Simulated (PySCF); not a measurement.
Gas-phase reaction: 4 AlCl₃ + 2 AlOF → 2 AlCl₂F + 4 AlCl₂ + O₂

Computed with PySCF and rigid-rotor harmonic-oscillator thermochemistry at 1 bar. 'Table' is the NASA 1993 thermochemical table (part measured, part estimated). After a fit of one offset per element over all species, the range-separated, M06-2X, PBE0/def2-QZVP and CCSD(T)/def2-TZVPP enthalpies, where run, lie to one side of the table for AlOF (+153 kJ/mol), AlCl₂ (+44 kJ/mol): a fault of the table's entry, another state or a shared error of the levels is possible; this was not checked at source. S°(298 K) at PBE0/def2-TZVP differs from the NASA 1993 table for AlOF (+8 J/mol/K); whether the harmonic model or the table's entry is off was not settled. † marks an energy on the PBE0/def2-TZVP geometry and frequencies; other levels use their own. MP2 and CCSD(T) freeze the core. 6-31G* has spherical d functions here. Open shells (unrestricted): AlCl₂ (multiplicity 2), O₂ (multiplicity 3); the rest are closed-shell singlets. B3LYP is the form with VWN-RPA correlation. For this reaction the table lies outside the span of B3LYP, CCSD(T), M06-2X, MP2, PBE0, r2SCAN, ωB97M-V, ωB97X-V in their largest bases here; which side is off was not settled. MP2 isn't extrapolated to the basis-set limit; its ΔH°(298 K) is 690.9 kJ in def2-SVP and 769.9 kJ in def2-TZVPP. CCSD(T) isn't extrapolated to the basis-set limit; its ΔH°(298 K) is 642.6 kJ in def2-SVP and 707.6 kJ in def2-TZVPP. The harmonic model lacks anharmonicity and excited electronic states, which grow with temperature; levels with a mode under 35 cm⁻¹ are left out. The table's entry may be an old estimate for AlCl₃, AlOF, AlCl₂F, AlCl₂ (not checked at source). Warning, large T1 diagnostic: AlOF (CCSD(T)/def2-TZVPP†).

```csv
level,"ΔH°(298 K), kJ",minus table,"ΔG°(1000 K), kJ"
table,798.6,-,553.0
B3LYP/6-31G*,561.6,-237.0,328.3
CCSD(T)/def2-TZVPP†,707.6,-91.0,474.2
HF/def2-TZVP†,377.9,-420.7,144.4
MP2/def2-TZVPP†,769.9,-28.7,536.5
PBE0/def2-TZVP,594.9,-203.7,361.5
```
